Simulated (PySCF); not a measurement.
Gas-phase reaction: 2 SiF₃ + 3 O → 2 SiOF₂ + F₂O

Computed with PySCF and rigid-rotor harmonic-oscillator thermochemistry at 1 bar. † marks an energy on the PBE0/def2-TZVP geometry and frequencies; other levels use their own. MP2 and CCSD(T) freeze the core. 6-31G* has spherical d functions here. Open shells (unrestricted): SiF₃ (multiplicity 2), O (multiplicity 3, electronic degeneracy 9); the rest are closed-shell singlets. Spin-orbit splitting is ignored; it lowers the true energy and changes the entropy of O. SiOF₂: computed as isolated molecules; such fragments, hydroxides, amides, oligomers or adducts are transient or little studied in the gas. MP2 isn't extrapolated to the basis-set limit; its ΔH°(298 K) is -448.9 kJ in def2-SVP and -548.8 kJ in def2-TZVPP. CCSD(T) isn't extrapolated to the basis-set limit; its ΔH°(298 K) is -388.9 kJ in def2-SVP and -474.3 kJ in def2-TZVPP. The harmonic model lacks anharmonicity and excited electronic states, which grow with temperature; levels with a mode under 35 cm⁻¹ are left out.

```csv
level,"ΔE electronic, kJ","ΔH°(298 K), kJ","ΔS°(298 K), J/K","ΔG°(1000 K), kJ"
CCSD(T)/def2-SVP†,-401,-389,-251,-128
HF/6-31G*,331,347,-253,611
HF/def2-TZVP†,313,325,-251,586
MP2/def2-SVP†,-461,-449,-251,-188
PBE/def2-SVP,-688,-678,-249,-420
PBE0/def2-QZVP†,-505,-492,-251,-231
r2SCAN/def2-TZVP†,-544,-532,-251,-271
```
ΔH° is lowest at PBE/def2-SVP and highest at HF/6-31G*. No reference value is set beside these.
